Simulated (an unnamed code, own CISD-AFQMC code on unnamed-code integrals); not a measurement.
HFSSi, SMILES `F[Si]S` (lower singlet; F–Si–S–H torsion 0°) (charge 0, multiplicity 1). This singlet lies 2.28 eV below the relaxed triplet at the level frozen-core CCSD(T)/cc-pVTZ // PBE0-D3(BJ)/def2-TZVP (unnamed code).

Cartesian coordinates (Å):
```xyz
4

F      1.3802    -0.7445    -0.0671
Si     0.9700     0.8181    -0.0242
S     -1.1746     0.6359     0.0571
H     -1.1757    -0.7094     0.0341
```
Charge 0, spin multiplicity 1.

Frozen-core correlation energies in cc-pVDZ at a geometry from PBE0-D3(BJ)/def2-TZVP, on an HF energy of -786.54041 Ha (<S^2> = 0.00). Wave-function levels are from the unnamed code, the walk from an own CISD-AFQMC code on the unnamed code integrals (time step 0.005/Ha, trial state from CCSD amplitudes, largest double 0.08).

```csv
level,correlation energy (mHa)
MP2,-399.0
CCSD,-427.7
CCSD(T),-438.6
CCSDT(Q),-440.7
```

Q: What correlation energy does phaseless AFQMC give, and where does it lie among these levels?

A: -440.4 ± 0.4 mHa (one standard error). AFQMC minus each level: MP2 -41.5 mHa, CCSD -12.7 mHa, CCSD(T) -1.9 mHa, CCSDT(Q) +0.2 mHa.
